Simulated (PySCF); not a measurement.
Mg4, SMILES [Mg]12[Mg]3[Mg]2[Mg]13 (connectivity only; charge and spin as stated), neutral, multiplicity 1.

The structure is a stationary point at PBE0-D3(BJ)/def2-TZVP.

Level of theory: HF/def2-TZVPD in PySCF.

**Question.** Estimate the frontier levels, gap, dipole moment and polarisability. (The exact figures need the calculation; the answer reports its results.)

**Answer.** 
The highest occupied level comes out as -6.12 eV, the lowest empty level comes out as 0.01 eV and the orbital gap is 6.12 eV. The dipole moment comes out as 0.00 D and the quadrupole, principal values (traceless, Buckingham form, about the centre of nuclear charge) is 0.00, 0.00, 0.00 D·Å. The mean static polarisability is 322.2 bohr³ (47.74 Å³). The polarisability, principal values is 322.2, 322.2, 322.2 bohr³.
